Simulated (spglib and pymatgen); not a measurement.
A powder of Ti$_{3}$Mn(CuS$_{4}$)$_{2}$ is trigonal.

Simulated powder pattern, Cu Kα1, λ = 1.54056 Å (kinematic, ideal powder, no thermal factors, no anomalous dispersion; the 18 strongest lines at most, above 1 %, up to 2θ = 90°):

```
2θ (°)  I/Imax (%)
------  ----------
24.95           34
25.37           41
29.28           49
29.64          100
29.82           41
35.88           76
44.45           13
46.84           15
47.20           35
47.45           27
51.19           87
52.10           82
60.89           11
64.88           11
73.11           13
76.06           24
86.35          9.9
87.78          9.4
```

Problem. Assign Miller indices and find the cell.

Solution. Centring R, a = b = 7.016 Å, c = 17.617 Å, α = β = 90.00°, γ = 120.00°. Lines: 24.95° (1 0 -1 4), 25.37° (1 1 -2 0), 29.28° (0 1 -1 5), 29.64° (1 1 -2 3), 29.82° (0 2 -2 1), 35.88° (0 2 -2 4), 44.45° (2 1 -3 4), 46.84° (0 2 -2 7), 47.20° (1 2 -3 5), 47.45° (0 3 -3 3)+(3 0 -3 3), 51.19° (2 0 -2 8), 52.10° (2 2 -4 0), 60.89° (3 1 -4 5), 64.88° (4 0 -4 4), 73.11° (4 1 -5 3)+(1 4 -5 3), 76.06° (0 4 -4 8), 86.35° (2 2 -4 12), 87.78° (2 4 -6 4). The structure behind the pattern has space group R-3m, hexagonal axes (No. 166); the lines alone need not fix it.

The structure is the DFT-relaxed one (GGA, GGA+U or r2SCAN) of Materials Project entry mp-1217139. By spglib and pymatgen, symprec 0.01 Å.
